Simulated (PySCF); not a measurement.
(1-fluorocyclopropyl)methanol (C₄H₇FO), SMILES OCC1(F)CC1. Atoms are numbered in the order given.

```xyz
13

O      1.8790     0.7935    -0.4735
C      1.0248    -0.3130    -0.6667
C     -0.3139    -0.1043    -0.0109
F     -0.9348     1.0031    -0.5735
C     -1.2101    -1.2163     0.4204
C     -0.5541    -0.3074     1.4467
H      1.3841     1.5731    -0.7721
H      0.8604    -0.5244    -1.7430
H      1.5189    -1.1909    -0.2249
H     -2.2783    -1.0736     0.2396
H     -0.8562    -2.2459     0.3147
H      0.2665    -0.6944     2.0566
H     -1.1948     0.4262     1.9417
```

Geometry optimised at TPSSh-D3(BJ)/def2-SVP. The values are those of a single conformer.

Calculation: PBE/pcSseg-1 (PySCF).

GIAO shieldings, no solvent; atoms listed in one row are averaged. δ = σ(ref) − σ: ¹⁷O against H2O (σ = 334.3 ppm); ¹³C against TMS (σ = 182.0 ppm); ¹⁹F against CFCl3 (σ = 133.6 ppm); ¹H against TMS (σ = 31.49 ppm), references at their B3LYP-D3(BJ)/def2-TZVP geometries, non-relativistic.

Computed chemical shifts:
```
nucleus  atoms  count  δ (ppm)
-------  -----  -----  -------
¹⁷O         O1      1     36.0
¹³C         C3      1     88.0
¹³C         C2      1     75.2
¹³C         C6      1     15.7
¹³C         C5      1     13.6
¹⁹F         F4      1   -239.0
¹H          H8      1     5.10
¹H          H9      1     3.29
¹H         H13      1     1.35
¹H         H10      1     1.28
¹H          H7      1     1.28
¹H         H12      1     1.08
¹H         H11      1     0.81
```
